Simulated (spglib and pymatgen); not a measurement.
# LiYb(WO4)2: one structure

Space group P2/c (No. 13); a = 5.362 Å, b = 5.881 Å, c = 10.714 Å, α = γ = 90.00°, β = 111.95°

| atom | site | symmetry | x | y | z |
|---|---|---|---|---|---|
| Li | 2f | 2 | 0.5000 | 0.4008 | 0.2500 |
| Yb | 2e | 2 | 0.0000 | 0.6944 | 0.2500 |
| W | 4g | 1 | 0.7340 | 0.1804 | 0.0060 |
| O | 4g | 1 | 0.6401 | 0.1154 | 0.5952 |
| O | 4g | 1 | 0.1091 | 0.0699 | 0.0993 |
| O | 4g | 1 | 0.2378 | 0.6169 | 0.1159 |
| O | 4g | 1 | 0.2662 | 0.3664 | 0.3603 |

Question: List the strongest reflections for Cu Kα radiation (λ = 1.54184 Å).

Answer: Simulated powder pattern, Cu Kα, λ = 1.54184 Å (kinematic, ideal powder, no thermal factors, no anomalous dispersion; the 30 strongest lines at most, above 1 %, up to 2θ = 90°):

```json
[
 {"2θ (°)": "17.52", "I/Imax (%)": "25", "hkl": "(011)"},
 {"2θ (°)": "17.83", "I/Imax (%)": "10", "hkl": "(100)"},
 {"2θ (°)": "17.85", "I/Imax (%)": "25", "hkl": "(002)"},
 {"2θ (°)": "19.99", "I/Imax (%)": "24", "hkl": "(-1 0 2)"},
 {"2θ (°)": "22.55", "I/Imax (%)": "23", "hkl": "(-1 1 1)"},
 {"2θ (°)": "23.44", "I/Imax (%)": "34", "hkl": "(012)"},
 {"2θ (°)": "27.43", "I/Imax (%)": "100", "hkl": "(111)"},
 {"2θ (°)": "30.32", "I/Imax (%)": "74", "hkl": "(-1 1 3)"},
 {"2θ (°)": "30.40", "I/Imax (%)": "18", "hkl": "(020)"},
 {"2θ (°)": "30.99", "I/Imax (%)": "10.0", "hkl": "(013)"},
 {"2θ (°)": "33.74", "I/Imax (%)": "25", "hkl": "(-2 0 2)"},
 {"2θ (°)": "34.87", "I/Imax (%)": "26", "hkl": "(-1 2 1)"},
 {"2θ (°)": "36.16", "I/Imax (%)": "18", "hkl": "(004)"},
 {"2θ (°)": "37.12", "I/Imax (%)": "10", "hkl": "(-2 1 1)"},
 {"2θ (°)": "40.53", "I/Imax (%)": "9.5", "hkl": "(-1 2 3)"},
 {"2θ (°)": "46.05", "I/Imax (%)": "15", "hkl": "(-2 2 2)"},
 {"2θ (°)": "46.55", "I/Imax (%)": "18", "hkl": "(202)"},
 {"2θ (°)": "47.94", "I/Imax (%)": "13", "hkl": "(024)"},
 {"2θ (°)": "49.29", "I/Imax (%)": "21", "hkl": "(123)+(-2 1 5)"},
 {"2θ (°)": "50.02", "I/Imax (%)": "21", "hkl": "(032)"},
 {"2θ (°)": "52.88", "I/Imax (%)": "14", "hkl": "(-1 2 5)"},
 {"2θ (°)": "53.83", "I/Imax (%)": "10", "hkl": "(-2 0 6)"},
 {"2θ (°)": "54.90", "I/Imax (%)": "17", "hkl": "(-3 1 1)"},
 {"2θ (°)": "58.21", "I/Imax (%)": "13", "hkl": "(115)"},
 {"2θ (°)": "59.87", "I/Imax (%)": "8.9", "hkl": "(-3 1 5)"},
 {"2θ (°)": "60.10", "I/Imax (%)": "10", "hkl": "(230)"},
 {"2θ (°)": "61.08", "I/Imax (%)": "8.8", "hkl": "(-3 2 3)"},
 {"2θ (°)": "63.02", "I/Imax (%)": "10", "hkl": "(-1 1 7)"},
 {"2θ (°)": "63.28", "I/Imax (%)": "10", "hkl": "(-2 3 4)"},
 {"2θ (°)": "65.92", "I/Imax (%)": "10", "hkl": "(-1 4 1)"}
]
```

Coordinates from mp-19104 of the Materials Project (computed, not measured). Analysis: spglib and pymatgen, 0.01 Å.
